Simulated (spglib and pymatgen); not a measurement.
## TmNiSn structure problem

TmNiSn: orthorhombic, a = 6.9894 Å, b = 4.4066 Å, c = 7.5973 Å, α = 90.00°, β = 90.00°, γ = 90.00°.

Problem. Compute d for (100) and (0 2 -1) and their interplanar angle.

Solution. d(100) = 6.989 Å, d(0 2 -1) = 2.116 Å, angle between normals 90.0°; both lie in the zone [012].

Problem. Compute d for (320) and (2 -1 3) and their interplanar angle.

Solution. d(320) = 1.601 Å, d(2 -1 3) = 1.859 Å, angle between normals 86.6°; both lie in the zone [6 -9 -7].

Problem. Give the spacings of the planes (321) and (2 -1 3) and the angle between them.

Solution. d(321) = 1.566 Å, d(2 -1 3) = 1.859 Å, angle between normals 77.9°; both lie in the zone [1 -1 -1].

Structure: Materials Project mp-1102179, relaxed with DFT. Analysis: spglib and pymatgen, 0.01 Å.
